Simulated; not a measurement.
# BiP (hypothetical, Fm-3m): thermal expansion from first principles, part 2 of 3

Aim: the lattice, expansion, heat capacity and bulk modulus of BiP (hypothetical) as it warms. The crystal structure is hypothetical: it was made by swapping elements on a known structure type.

DFT PBEsol, scalar-relativistic, plane waves, PAW.

So far. Step 2 (Probe on a coarse mesh): The start is under 127 GPa at this level and looks like a metal on this mesh.

## (4) Finding the static equilibrium

Phonons are second derivatives about a minimum, so cell and atoms are relaxed first, inside the symmetry of the start.

input.yaml reads:

```yaml
crystal:
  lattice:
    - [0.0, 2.8830626887, 2.8830626887]
    - [2.8830626887, 0.0, 2.8830626887]
    - [2.8830626887, 2.8830626887, 0.0]
  atoms:
    - { symbol: Bi, position: [0.5, 0.5, 0.5] }
    - { symbol: P, position: [0.0, 0.0, 0.0] }
kpoints:
  mp_grid: { grid: [12, 12, 12] }
hamiltonian:
  xc: pbesol
scf:
  occupations: { method: gaussian, width: 0.1 }
output:
  forces: true
  stress: true
  eigenvalues: true
  write_density: true
  write_potential: true
  elf: true
  volumetric_format: npy
relax:
  adjacent_minimum: "off"
  f_tol: 0.005
  max_steps: 80
  cell: { stress_tol: 0.05 }
```

On the command line:

```console
dft run input.yaml --threads 4 --pin off --max-ram 8192MiB --backend cpu --events-out ev --progress --plain --runs-dir out
```

Numbers of over 12 decimals in the logs are rounded to 6 here.

Output:

```text
[...]
Crystal: 2 atoms, lattice volume = 47.928 Å³
Basis set: ecut = 420 eV, 941 PW (Γ), exchange–correlation on 60×60×60 points (8 copies of the dense FFT grid, shifted against one another)
Bands: 14, of which v1, the nominal top of the filled ones, is band 10 counted from 1 (9 counted from 0)
Symmetry: 48 space group operations
[...]
k-points: 72 of 1728
[...]
SCF iter   1: F=—  HF=-12981.888371 eV  |F-HF|=—  |Δ(HF+E_count)|=         —  Δρ=2.35e-3  dr2=5.25e-3  ethr=1.77e-3  ⟨swp⟩=6.5  Hψ=5880  notcnv=0
[...]
SCF iter   6: F=-12981.885116 eV  HF=-12981.885116 eV  |F-HF|=1.51e-9  |Δ(HF+E_count)|=   3.79e-8  Δρ=3.02e-6  dr2=3.08e-9  ethr=5.00e-10  ⟨swp⟩=12.0  Hψ=7874  notcnv=0
SCF 1 converged in 6 iterations: F = -12981.885116 eV  dr2 = 3.08e-9
[...]
relax step   1: F+E_penalty+E_count = -12981.88511588 eV  Δ(F+E_penalty+E_count) = +0.000e0 eV  max|allowed force component| = 6.367e-29 eV/Å  Δτ_max = 0.0000 Å  P = +0.127 GPa  Ω = 47.928 Å³  (6 SCF iters, dr2 threshold 1.00e-7 eV, accepted)
Crystal: 2 atoms, lattice volume = 48.091 Å³
[...]
SCF iter   4: F=-12981.885076 eV  HF=-12981.885076 eV  |F-HF|=2.67e-9  |Δ(HF+E_count)|=   1.10e-8  Δρ=4.20e-6  dr2=1.17e-8  ethr=2.02e-10  ⟨swp⟩=10.4  Hψ=8413  notcnv=0
SCF 2 converged in 4 iterations: F = -12981.885076 eV  dr2 = 1.17e-8
  Residual-converged pass: ⟨swp⟩=1.0  Hψ=1300  notcnv=0  max |occ|·‖R‖ = 7.0e-9 eV (tolerance 1.0e-8 eV)  dr2=1.17e-8  dr2_onsite=2.24e-10  max |Δocc| = 2.1e-11
relax step   2: F+E_penalty+E_count = -12981.88507639 eV  Δ(F+E_penalty+E_count) = +3.949e-5 eV  max|allowed force component| = 5.049e-29 eV/Å  Δτ_max = 0.0000 Å  P = -0.139 GPa  Ω = 48.091 Å³  energy of the carried Pulay correction = -3.273e-5 eV  (4 SCF iters, dr2 threshold 4.03e-8 eV, rejected (line search))
Crystal: 2 atoms, lattice volume = 48.006 Å³
[...]
SCF iter   6: F=-12981.885131 eV  HF=-12981.885131 eV  |F-HF|=7.28e-12  |Δ(HF+E_count)|=  7.28e-12  Δρ=2.17e-8  dr2=1.79e-13  ethr=1.00e-12  ⟨swp⟩=6.2  Hψ=5491  notcnv=0
SCF 3 converged in 6 iterations: F = -12981.885131 eV  dr2 = 1.79e-13
relax step   3: F+E_penalty+E_count = -12981.88513081 eV  Δ(F+E_penalty+E_count) = -1.493e-5 eV  max|allowed force component| = 1.786e-28 eV/Å  Δτ_max = 0.0000 Å  P = -0.000 GPa  Ω = 48.006 Å³  energy of the carried Pulay correction = -1.559e-5 eV  (6 SCF iters, accepted)
[...]
SCF iter   1: F=—  HF=-12981.885138 eV  |F-HF|=—  |Δ(HF+E_count)|=         —  Δρ=3.04e-6  dr2=1.57e-9  ethr=5.01e-7  ⟨swp⟩=4.1  Hψ=9038  notcnv=0
eigensolver tolerance schedule: the retry pair's looser diagonalisation over-reported the residual by 64021.59 of it (diagonalisation noise at an unbounded share of the residual, at the tolerance the schedule requests for it); recorded, not acted on — ethr = c·dr2/N_el stays at c = 1.0e-1
SCF iter   2: F=—  HF=-12981.885144 eV  |F-HF|=—  |Δ(HF+E_count)|=   5.65e-6  Δρ=1.30e-6  dr2=5.32e-10  ethr=7.83e-12  ⟨swp⟩=4.3  Hψ=2782  notcnv=0
[...]
SCF iter   8: F=-12981.885144 eV  HF=-12981.885144 eV  |F-HF|=1.09e-11  |Δ(HF+E_count)|=  1.82e-12  Δρ=3.65e-9  dr2=3.15e-15  ethr=1.00e-12  ⟨swp⟩=4.5  Hψ=4150  notcnv=0
SCF 4 converged in 8 iterations: F = -12981.885144 eV  dr2 = 3.15e-15
relax step   4: F+E_penalty+E_count = -12981.88514360 eV  Δ(F+E_penalty+E_count) = -1.279e-5 eV  max|allowed force component| = 1.948e-28 eV/Å  Δτ_max = 0.0000 Å  P = -0.000 GPa  Ω = 48.006 Å³  stress off target by 2.43e-4 GPa  SCF on the basis re-selected at this cell (its energy is not comparable with the rows above)  (8 SCF iters)
[...]
SCF converged after 8 iterations
Free energy (F): -12981.885144 eV
[...]
Internal energy: -12981.884272 eV  (E = F + TS)
E sigma→0 (E₀):  -12981.884708 eV
Entropy (-TS):   -0.000872 eV (-0.436 meV/atom)
Fermi energy:    10.520311 eV
[...]
--- Stress (GPa, compression-positive) ---
       -0.000243      -0.000000      -0.000000
       -0.000000      -0.000243      -0.000000
       -0.000000      -0.000000      -0.000243
  P = ⅓ Tr σ = -0.0002 GPa (-0.002 kbar)
--- Band table (eV; the first three rows and the last of 72) ---
  k-point 0: bands = [... 6 lower, 5.1081, 8.7073, 8.7073, 8.7073, 14.5948, 14.5948, 14.5948, 15.9644]
  k-point 1: bands = [... 6 lower, 4.7390, 8.7268, 8.7268, 8.9166, 14.1000, 14.1429, 14.1429, 15.9261]
  k-point 2: bands = [... 6 lower, 3.8581, 8.7917, 8.7917, 9.3276, 13.1974, 13.2478, 13.2478, 15.9848]
  k-point 71: bands = [... 6 lower, 0.7697, 5.2154, 5.2154, 10.2420, 11.3690, 15.5459, 15.5459, 17.9105]
--- Relaxed structure (3 steps of the walk, 2 accepted, 1 SCFs on fresh bases) ---
[...]
cell:  # Å, volume = 48.0057 Å³
    - [0, 2.884613, 2.884613]
    - [2.884613, 0, 2.884613]
    - [2.884613, 2.884613, 0]
  atoms:
    - { symbol: Bi, position: [0.500000, 0.500000, 0.500000] }
    - { symbol: P, position: [0, 0, 0] }
```

It took 3.7 s on 4 threads of Intel Xeon Platinum 8488C (Sapphire Rapids), shared host; peak memory 0.45 GiB; 13 s of CPU time.

Little changed from the start: no atom moved by 0.005 Å and no cell edge by 0.1 %.

Numbers from this step:

- pressure: -2.43e-4 GPa
- volume per atom: 24.00 Å³

Electrostatic potential energy in the ac plane of the cell as run, not the conventional one, at fractional y = 0.500, with atoms of Bi within 0.2 Å of it. With pseudopotentials it is smooth inside the atoms' cores, unlike the true potential.

Values in eV, 14 rows by 14 columns, each cell a mean:
```
 13  12  12  11  11  11  12  13  13  13  13  13  13  13
 13  12  10   8   7   7   9  11  12  13  13  13  13  13
 12  11   7   3  -2  -4  -1   4   9  11  13  13  13  13
 12  10   5  -3 -16 -25 -22 -11   2   8  11  13  13  13
 12  10   4  -7 -36 -60 -66 -53 -22  -3   8  11  13  13
 13  11   5  -6 -41 -74 -85 -82 -56 -22   2   9  12  13
 13  12   8   0 -29 -67 -87 -87 -82 -53 -11   4  11  13
 13  13  10   5 -12 -44 -81 -87 -85 -66 -22  -1   9  12
 13  13  12  10   3 -12 -44 -67 -74 -60 -25  -4   7  11
 13  13  13  12   8   3 -12 -29 -41 -36 -16  -2   7  11
 13  13  13  13  12  10   5   0  -6  -7  -3   3   8  11
 13  13  13  13  13  12  10   8   5   4   5   7  10  12
 13  13  13  13  13  13  13  12  11  10  10  11  12  12
 13  13  13  13  13  13  13  13  13  12  12  12  13  13
```
Columns run along a (4.1 Å; values clipped at the 3rd and 97th percentile), rows up along c (4.1 Å). Atoms in or near the plane, at fractional coordinates: Bi at (0.50, 0.50).

Valence density in the ac plane of the cell as run, not the conventional one, at fractional y = 0.500, with atoms of Bi within 0.2 Å of it. It is the smooth field of the valence electrons, not physical close to the nuclei.

Ten even steps from '0' (0.1 e/Å³) to '9' (7.7 e/Å³), each cell a mean:
```
00000000000000
00000000000000
00000000000000
00001111000000
00002454100000
00003687410000
00002599741000
00001379851000
00000135641000
00000012321000
00000000000000
00000000000000
00000000000000
00000000000000
```
Columns run along a (4.1 Å), rows up along c (4.1 Å). Atoms in or near the plane, at fractional coordinates: Bi at (0.50, 0.50).

ELF in the ac plane of the cell as run, not the conventional one, at fractional y = 0.500, with atoms of Bi within 0.2 Å of it. It is the smooth field of the valence electrons, not physical close to the nuclei.

Values, 14 rows by 14 columns, each cell a mean:
```
0.12 0.13 0.18 0.22 0.23 0.21 0.16 0.12 0.12 0.14 0.18 0.19 0.17 0.13
0.15 0.17 0.24 0.29 0.31 0.30 0.26 0.20 0.15 0.15 0.18 0.21 0.20 0.17
0.19 0.23 0.31 0.36 0.40 0.40 0.38 0.34 0.27 0.21 0.18 0.20 0.21 0.19
0.19 0.25 0.34 0.40 0.44 0.43 0.43 0.43 0.36 0.29 0.21 0.18 0.18 0.18
0.17 0.24 0.35 0.42 0.41 0.29 0.24 0.32 0.42 0.39 0.29 0.21 0.15 0.14
0.13 0.20 0.33 0.42 0.38 0.19 0.10 0.12 0.30 0.42 0.36 0.27 0.15 0.12
0.11 0.15 0.27 0.38 0.42 0.24 0.14 0.25 0.12 0.32 0.43 0.34 0.20 0.12
0.11 0.12 0.22 0.32 0.42 0.36 0.15 0.14 0.10 0.24 0.43 0.38 0.26 0.16
0.14 0.13 0.17 0.24 0.35 0.42 0.36 0.24 0.19 0.29 0.43 0.40 0.30 0.21
0.17 0.17 0.17 0.19 0.28 0.35 0.42 0.42 0.38 0.41 0.44 0.40 0.31 0.23
0.19 0.20 0.20 0.19 0.19 0.24 0.32 0.38 0.42 0.42 0.40 0.36 0.29 0.22
0.17 0.19 0.21 0.20 0.17 0.17 0.22 0.27 0.33 0.35 0.34 0.31 0.24 0.18
0.13 0.15 0.19 0.20 0.17 0.13 0.12 0.15 0.20 0.24 0.25 0.23 0.17 0.13
0.11 0.13 0.17 0.19 0.17 0.14 0.11 0.11 0.13 0.17 0.19 0.19 0.15 0.12
```
Columns run along a (4.1 Å), rows up along c (4.1 Å). Atoms in or near the plane, at fractional coordinates: Bi at (0.50, 0.50).

## (5) Tight relaxation

The relaxation is repeated with tighter thresholds on force and stress, since phonons are sensitive to what is left; a change of mesh or smearing in the input moves the cell too.

input.yaml reads:

```yaml
crystal:
  lattice:
    - [0.0, 2.8846129379, 2.8846129379]
    - [2.8846129379, 0.0, 2.8846129379]
    - [2.8846129379, 2.8846129379, 0.0]
  atoms:
    - { symbol: Bi, position: [0.5, 0.5, 0.5] }
    - { symbol: P, position: [0.0, 0.0, 0.0] }
kpoints:
  mp_grid: { grid: [12, 12, 12] }
hamiltonian:
  xc: pbesol
scf:
  occupations: { method: methfessel_paxton, width: 0.15 }
output:
  forces: true
  stress: true
  eigenvalues: true
relax:
  adjacent_minimum: "off"
  f_tol: 0.001
  max_steps: 60
  cell: { stress_tol: 0.01 }
```

Output:

```text
[...]
Crystal: 2 atoms, lattice volume = 48.006 Å³
Basis set: ecut = 420 eV, 941 PW (Γ), exchange–correlation on 60×60×60 points (8 copies of the dense FFT grid, shifted against one another)
Bands: 14, of which v1, the nominal top of the filled ones, is band 10 counted from 1 (9 counted from 0)
Symmetry: 48 space group operations
[...]
k-points: 72 of 1728
[...]
k-point 71: bands = [... 6 lower, 0.7710, 5.2156, 5.2156, 10.2430, 11.3688, 15.5464, 15.5464, 17.9105]
--- Relaxed structure (1 steps of the walk, 1 accepted, 1 SCFs on fresh bases) ---
[...]
cell:  # Å, volume = 48.0057 Å³
    - [0.0, 2.8846129379, 2.8846129379]
    - [2.8846129379, 0.0, 2.8846129379]
    - [2.8846129379, 2.8846129379, 0.0]
  atoms:
    - { symbol: Bi, position: [0.5, 0.5, 0.5] }
    - { symbol: P, position: [0.0, 0.0, 0.0] }
[key lines of the parts left out:]
SCF converged after 5 iterations
Free energy (F): -12981.884516 eV
Fermi energy:    10.517821 eV
P = ⅓ Tr σ = 0.0085 GPa (0.085 kbar)
```

Wall time 1.8 s (4 threads); peak memory 0.44 GiB.

Little changed from the start: no atom moved by 0.005 Å and no cell edge by 0.1 %.

Numbers from this step:

- pressure: 0.008549 GPa

The residual pressure is 0.0085 GPa, small enough for phonons.

## (6) The quasi-harmonic study, q-mesh 2×2×2

The study relaxes the crystal at several strains, solves the phonons on some of them and minimises the free energy at each temperature (static energy, vibrations, the electrons in a metal, and PV under a set pressure); the q-mesh sets how far the force constants reach.

input.yaml, the sections that differ from step 5:

```yaml
output:
  eigenvalues: true
phonons:
  method: dfpt
  qmesh: [2, 2, 2]
  temperatures: { t_max: 800.0, t_step: 50 }
  thermal_expansion: {}
# crystal, kpoints, hamiltonian, scf: as in step 5
# relax: removed
```

Output:

```text
The last accepted step is kept in <dir> (removed where the run ends without a failure and the disk answers)
Engine: dft, x86_64-unknown-linux-gnu
Pseudopotentials: kind: paw
Pseudopotential: Bi, paw, valence charge 15, recommended cutoff 420 eV (normal), Bi.paw
Pseudopotential: P, paw, valence charge 5, recommended cutoff 420 eV (normal), P.paw
Functional definition: PBEsol
  exchange = pbesol_x
  correlation = pbesol_c
Crystal: 2 atoms, lattice volume = 48.006 Å³
Basis set: ecut = 487.2 eV, 1211 PW (Γ), exchange–correlation on 60×60×60 points (8 copies of the dense FFT grid, shifted against one another)
Bands: 14, of which v1, the nominal top of the filled ones, is band 10 counted from 1 (9 counted from 0)
Symmetry: 48 space group operations
Space group: Fm-3m (ITA 225), of the structure as read, at distance tolerance 3.6e-5 Å
k-points: 72 of 1728
Non-local potential: Bi, projectors of the file, l = 0: 2, l = 1: 2, l = 2: 2, l = 3: 2
Non-local potential: P, projectors of the file, l = 0: 2, l = 1: 2, l = 2: 2
PAW form: soft (Blöchl's): semilocal exchange-correlation on the pseudo side does not see the compensation charge
PAW frozen core: Bi, regenerated for the run's functional, and the local potential with it (the file was generated under x = pbe(κ = 0.804, μ = 0.219515), c = pbe(β = 0.066725))
PAW frozen core: P, regenerated for the run's functional, and the local potential with it (the file was generated under x = pbe(κ = 0.804, μ = 0.219515), c = pbe(β = 0.066725))
PAW one-centre angular grid: Bi, 590 points (default); XC on 64 Gauss nodes
PAW one-centre angular grid: P, 110 points (default); XC on 64 Gauss nodes
Initial density: superposition of atomic densities (neutral atoms: chi_scale 0, normalization atom), corrected by the library's trained network
Initial wavefunctions: pseudopotential atomic-orbital guess
Functional: x = pbesol(κ = 0.804, μ = 0.123457), c = pbesol(β = 0.046)
SCF iter   1: F=—  HF=-12981.889344 eV  |F-HF|=—  |Δ(HF+E_count)|=         —  Δρ=2.30e-3  dr2=5.03e-3  ethr=1.77e-3  ⟨swp⟩=6.3  Hψ=5803  notcnv=0
preconditioner: auto → none  [insulator: Δε(μ)=0.174 eV  Ē_g=18.195 eV  σ=0.150 eV  W_gap=0.66  n_scr=14 (ndim 8)  ℏωp=24.0 eV  f_vac=0.000  D(μ)=0.15/eV (n_scr^D=0)  ε∞_Penn≈2.7]
SCF iter   2: F=—  HF=-12981.886325 eV  |F-HF|=—  |Δ(HF+E_count)|=   3.02e-3  S|Δr|=    0.00e0  Δρ=1.34e-3  dr2=1.56e-3  ethr=2.51e-5  ⟨swp⟩=2.1  Hψ=1921  notcnv=0
SCF iter   3: F=—  HF=-12981.886015 eV  |F-HF|=—  |Δ(HF+E_count)|=   3.10e-4  S|Δr|=    0.00e0  Δρ=4.38e-4  dr2=9.87e-5  ethr=7.82e-6  ⟨swp⟩=2.5  Hψ=1546  notcnv=0
SCF iter   4: F=—  HF=-12981.885968 eV  |F-HF|=—  |Δ(HF+E_count)|=   4.65e-5  S|Δr|=    0.00e0  Δρ=1.30e-4  dr2=9.50e-6  ethr=4.94e-7  ⟨swp⟩=2.1  Hψ=1654  notcnv=0
[...]
E_vxc        = -205.068631  (∫ρ·V_xc dr)
  E_paw        = -11063.698925  (= ΣΔE_a)
  E_vpaw       = -295.151069  (= ΣTr[D̂ρ^β])
  E_aug_tail   = -0.000348  (compensation charges beyond the density's cutoff)
  E_ewald      = -1634.436109
  E_core_change = 0.135848  (= ΣΔE_core)
  E_smearing   = 0.001047  (= −TS)
  E_closure    = -0.000000  (closes the sum)
  Σ components = -12981.885958   (vs F -12981.885958, Δ=0.00e0)
--- Forces (eV/Å), atoms counted from 1 ---
  atom   1  Bi     0.00000000     0.00000000     0.00000000
  atom   2  P     -0.00000000     0.00000000     0.00000000
  max |Σ_I F_I| component: 1.58e-28 eV/Å
--- Stress (GPa, compression-positive) ---
        0.006947       0.000000       0.000000
       -0.000000       0.006947       0.000000
       -0.000000       0.000000       0.006947
  P = ⅓ Tr σ = 0.0069 GPa (0.069 kbar)
--- Band table (eV; the first three rows and the last of 72) ---
  k-point 0: bands = [... 6 lower, 5.1088, 8.7078, 8.7078, 8.7078, 14.5945, 14.5945, 14.5945, 15.9644]
  k-point 1: bands = [... 6 lower, 4.7397, 8.7273, 8.7273, 8.9171, 14.0998, 14.1427, 14.1427, 15.9259]
  k-point 2: bands = [... 6 lower, 3.8587, 8.7922, 8.7922, 9.3281, 13.1973, 13.2477, 13.2477, 15.9846]
  k-point 71: bands = [... 6 lower, 0.7709, 5.2155, 5.2155, 10.2428, 11.3687, 15.5461, 15.5461, 17.9104]
── thermal expansion: 3 new cells, 3 in all ──
thermal expansion: relaxation of cell 2
thermal expansion: relaxation of cell 3
── thermal expansion: 2 new cells, 5 in all ──
thermal expansion: relaxation of cell 4
thermal expansion: lower-state search of cell 4
thermal expansion: electrons of cell 4
thermal expansion: phonons of cell 4
WARN: thermal expansion, phonons of cell 4: eigensolver did not converge (k=1): 1 band(s) unlocked after 20 sweeps at ethr=1.00e-12 eV (lowest unlocked band 13, counted from 0; max residual 1.14e-3 eV among the unlocked bands, 1.14e-3 eV over every band)
WARN: thermal expansion: eigensolver_not_converged in the phonons of 1 cell: 4
WARN: thermal expansion: phonon_interpolation_lacks_dipole_term in the phonons of 1 cell: 4
WARN: thermal expansion: vibrations_at_or_below_zero in the phonons of 1 cell: 4
this run last wrote the structure of step 1 to <dir>
--- Relaxed structure (1 steps of the walk, 1 accepted, 0 SCFs on fresh bases) ---
  F+E_penalty+E_count = -12981.88595829 eV   max|allowed force component| = 8.063e-29 eV/Å
  atoms:
    - { symbol: Bi, position: [0.5, 0.5, 0.5] }
    - { symbol: P, position: [0.0, 0.0, 0.0] }
--- Thermal expansion: 5 cells in 2 rounds, 0 GPa ---
  no lower state was reached at cell 4; its state was not examined: fill_not_monotonic
  not told: vibrations stand at or below zero in cell 4 (0.375 modes a cell, the lowest at -165.3 cm⁻¹): the crystal is at no minimum there, or its k-points are too few: type the crystal that it becomes, another pressure, or a denser kpoints.mp_grid, in a new run
  eigensolver_not_converged in the phonons of 1 cell: 4
  phonon_interpolation_lacks_dipole_term in the phonons of 1 cell: 4
  vibrations_at_or_below_zero in the phonons of 1 cell: 4
Error: vibrations stand at or below zero in cell 4 (0.375 modes a cell, the lowest at -165.3 cm⁻¹): the crystal is at no minimum there, or its k-points are too few: type the crystal that it becomes, another pressure, or a denser kpoints.mp_grid, in a new run
[key lines of the parts left out:]
SCF converged after 8 iterations
Free energy (F): -12981.885958 eV
Fermi energy:    10.517732 eV
```

Elapsed: 65 s, on 4 threads; peak memory 1.3 GiB.

The run ended with an error.

The program's message: “vibrations stand at or below zero in cell 4 (0.375 modes a cell, the lowest at -165.3 cm⁻¹): the crystal is at no minimum there, or its k-points are too few: type the crystal that it becomes, another …”

(Continued in part 3 of 3.)

[Logs are printed without paths, hosts, clocks, repeated set-up lines and the standing remarks that a program may print on its own settings, such as how far it seeks lower states.]

[Hosts, paths, dates, database ids (printed as entryN), source tags and the programs' standing remarks are cut or masked in the printed files.]

[A step with changed settings may run another functional than the one named; its input shows which.]

[Pressures of single members of a volume series are the stress at the run's cutoff; with an incomplete basis they can lie off −dE/dV of the same runs, and they are not shown converged.]
